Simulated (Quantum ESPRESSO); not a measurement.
**Input and output of a self-consistent single point for Y3Mg (P1, 4 atoms in the cell) (Quantum ESPRESSO)**

Method of the run: PBEsol, GBRV 1.5 ultrasoft (PBESOL) pseudopotentials (plane waves; Quantum ESPRESSO).

The input file:

```fortran
&control
  calculation = 'scf'
  prefix = 'Y3Mg'
  outdir = './tmp/'
  pseudo_dir = './'
  tprnfor = .true.
  tstress = .true.
/
&system
  ibrav = 0
  nat = 4
  ntyp = 2
  ecutwfc = 40
  ecutrho = 320
  occupations = 'smearing'
  smearing = 'fd'
  degauss = 0.0073499
/
&electrons
  conv_thr = 1e-10
  mixing_beta = 0.3
/
ATOMIC_SPECIES
Y     88.9058  y_pbesol_v1.4.uspp.F.UPF
Mg    24.3050  mg_pbesol_v1.4.uspp.F.UPF
ATOMIC_POSITIONS alat
Y     0.0010550000    0.0003827832    1.6163390754
Y     0.0045060000    0.5741384286    0.8035082750
Y    -0.0043610000    0.5843021021    2.4386837823
Mg   -0.0012010000   -0.0041222806    0.0070843408
K_POINTS automatic
6 6 2  0 0 0
CELL_PARAMETERS angstrom
   3.5364300000     0.0000000000     0.0000000000
  -1.7682150000     3.0626380000     0.0000000000
   0.0000000000     0.0000000000    11.4712800000
```

Output (repeated stretches shortened):

```
     G-vector sticks info
     --------------------
     sticks:   dense  smooth     PW     G-vecs:    dense   smooth      PW
     Sum         979     499    151                80961    28797    4783

     bravais-lattice index     =            0
     lattice parameter (alat)  =       6.6829  a.u.
     unit-cell volume          =     838.4346 (a.u.)^3
     number of atoms/cell      =            4
     number of atomic types    =            2
     number of electrons       =        43.00
     number of Kohn-Sham states=           26
     kinetic-energy cutoff     =      40.0000  Ry
     charge density cutoff     =     320.0000  Ry
     scf convergence threshold =      1.0E-10
     mixing beta               =       0.3000
     number of iterations used =            8  plain     mixing
     Exchange-correlation= SLA  PW   PSX  PSC
                           (   1   4  10   8   0   0   0)

     crystal axes: (cart. coord. in units of alat)
               a(1) = (   1.000000   0.000000   0.000000 )
               a(2) = (  -0.500000   0.866025   0.000000 )
               a(3) = (   0.000000   0.000000   3.243746 )

     reciprocal axes: (cart. coord. in units 2 pi/alat)
               b(1) = (  1.000000  0.577350 -0.000000 )
               b(2) = (  0.000000  1.154701  0.000000 )
               b(3) = (  0.000000 -0.000000  0.308286 )

     ./y_pbesol_v1.4.uspp.F.UPF
     Pseudo is Ultrasoft + core correction, Zval = 11.0
     Using radial grid of  885 points,  6 beta functions with:
     Q(r) pseudized with  8 coefficients,  rinner =    1.200   1.200   1.200
                                                       1.200   1.200

     ./mg_pbesol_v1.4.uspp.F.UPF
     Pseudo is Ultrasoft, Zval = 10.0
     Using radial grid of  821 points,  7 beta functions with:
     Q(r) pseudized with  8 coefficients,  rinner =    1.200   1.200   1.200
                                                       1.200   1.200

     atomic species   valence    mass     pseudopotential
     Y                11.00    88.90580     Y ( 1.00)
     Mg               10.00    24.30500     Mg( 1.00)

     No symmetry found

   Cartesian axes

     site n.     atom                  positions (alat units)
         1        Y      tau(   1) = (   0.0010550   0.0003828   1.6163391  )
         2        Y      tau(   2) = (   0.0045060   0.5741384   0.8035083  )
         3        Y      tau(   3) = (  -0.0043610   0.5843021   2.4386838  )
         4        Mg     tau(   4) = (  -0.0012010  -0.0041223   0.0070843  )

     number of k points=    40  Fermi-Dirac smearing, width (Ry)=  0.0073
                       cart. coord. in units 2pi/alat
        k(    1) = (   0.0000000   0.0000000   0.0000000), wk =   0.0277778
        k(    2) = (   0.0000000   0.0000000  -0.1541428), wk =   0.0277778
        k(    3) = (   0.0000000   0.1924501   0.0000000), wk =   0.0555556
   [... 37 lines left out ...]

     Dense  grid:    80961 G-vectors     FFT dimensions: (  40,  40, 125)

     Smooth grid:    28797 G-vectors     FFT dimensions: (  27,  27,  90)

     Initial potential from superposition of free atoms

     starting charge      42.6874, renormalised to      43.0000

     Self-consistent Calculation

     iteration #  1     ecut=    40.00 Ry     beta= 0.30
     Davidson diagonalization with overlap
     ethr =  1.00E-02,  avg # of iterations =  2.3

     total energy              =    -402.32813420 Ry
     estimated scf accuracy    <       1.79712417 Ry

     iteration #  2     ecut=    40.00 Ry     beta= 0.30
     Davidson diagonalization with overlap
     ethr =  4.18E-03,  avg # of iterations =  6.6

     total energy              =    -401.86675323 Ry
     estimated scf accuracy    <      24.17376511 Ry

     iteration #  3     ecut=    40.00 Ry     beta= 0.30
     Davidson diagonalization with overlap
     ethr =  4.18E-03,  avg # of iterations =  4.4

     total energy              =    -403.04145068 Ry
     estimated scf accuracy    <       0.26960959 Ry

   [... 15 blocks of this kind left out ...]

     iteration # 19     ecut=    40.00 Ry     beta= 0.30
     Davidson diagonalization with overlap
     ethr =  1.43E-12,  avg # of iterations =  4.6

     total energy              =    -403.07764234 Ry
     estimated scf accuracy    <          2.4E-09 Ry

     iteration # 20     ecut=    40.00 Ry     beta= 0.30
     Davidson diagonalization with overlap
     ethr =  1.43E-12,  avg # of iterations =  3.1

     End of self-consistent calculation

          k = 0.0000 0.0000 0.0000 (  3607 PWs)   bands (ev):

   -67.2392 -34.2676 -34.2195 -34.2037 -34.2030 -34.1745 -33.9715 -14.4221
   -14.2932 -14.0283 -14.0272 -13.9818 -13.9813 -13.8966 -13.7510 -13.7509
     3.2030   4.6845   4.7929   6.5141   8.4420   9.1440   9.7435  10.1965
    10.1986  10.2294

          k = 0.0000 0.0000-0.1541 (  3548 PWs)   bands (ev):

   -67.2392 -34.2677 -34.2193 -34.2037 -34.2030 -34.1746 -33.9715 -14.4233
   -14.2916 -14.0283 -14.0272 -13.9818 -13.9813 -13.8970 -13.7510 -13.7509
     3.3646   3.9575   5.8765   6.0220   8.3148   9.1187   9.8298  10.2001
    10.2029  10.2254

   [... 38 blocks of this kind left out ...]

     the Fermi energy is     8.3716 ev

!    total energy              =    -403.07764234 Ry
     estimated scf accuracy    <          2.8E-11 Ry
     smearing contrib. (-TS)   =      -0.01399014 Ry
     internal energy E=F+TS    =    -403.06365220 Ry

     The total energy is F=E-TS. E is the sum of the following terms:
     one-electron contribution =    -171.74313405 Ry
     hartree contribution      =      91.48850416 Ry
     xc contribution           =     -98.03562382 Ry
     ewald contribution        =    -224.77339850 Ry

     convergence has been achieved in  20 iterations

     Forces acting on atoms (cartesian axes, Ry/au):

     atom    1 type  1   force =    -0.00016776    0.00017300    0.00251648
     atom    2 type  1   force =    -0.00047696    0.00016378   -0.00045340
     atom    3 type  1   force =     0.00049893   -0.00086398    0.00058940
     atom    4 type  2   force =     0.00014580    0.00052720   -0.00265248

     Total force =     0.003941     Total SCF correction =     0.000019

          total   stress  (Ry/bohr**3)                   (kbar)     P=      -17.68
  -0.00009596   0.00000030   0.00000300          -14.12        0.04        0.44
   0.00000030  -0.00010325  -0.00000387            0.04      -15.19       -0.57
   0.00000300  -0.00000387  -0.00016144            0.44       -0.57      -23.75

   JOB DONE.
```

The run converged in 20 iterations.

The starting cell comes from a database of computed structures (which also holds hypothetical and non-ambient phases and stackings), without a prior relaxation at this level. Its atoms were displaced at random from the sites of space group no. 187.

Cost on one core of a shared machine: roughly 3 min.
